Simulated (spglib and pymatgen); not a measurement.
```cif
data_Ga4Y4
_chemical_formula_sum 'Y4 Ga4'
_space_group_name_H-M_alt 'Cmcm'
_space_group_IT_number 63
_space_group_name_Hall '-C 2c 2'
_cell_length_a 4.33276
_cell_length_b 10.84978
_cell_length_c 4.06453
_cell_angle_alpha 90.000
_cell_angle_beta 90.000
_cell_angle_gamma 90.000
loop_
_atom_site_label
_atom_site_type_symbol
_atom_site_symmetry_multiplicity
_atom_site_Wyckoff_symbol
_atom_site_fract_x
_atom_site_fract_y
_atom_site_fract_z
_atom_site_occupancy
Y1 Y 4 c 0.00000 0.13907 0.75000 1
Ga1 Ga 4 c 0.00000 0.57424 0.25000 1
```

Problem. What layers does a cut along (100) meet, and what is the surface unit cell?

Solution. Surface mesh 4.065 Å × 10.850 Å, angle 90.0°, area 44.10 Å². The stacking repeats (up to a lateral shift) every 2.166 Å. Layers (atoms within 0.1 Å grouped), per mesh:

```json
[
 {"layer": "1", "height (Å)": "0.00", "atoms": "Ga2 Y2", "gap to next (Å)": "2.17"}
]
```

The structure is the DFT-relaxed one (GGA, GGA+U or r2SCAN) of Materials Project entry mp-11420. Worked out with spglib and pymatgen to 0.01 Å.
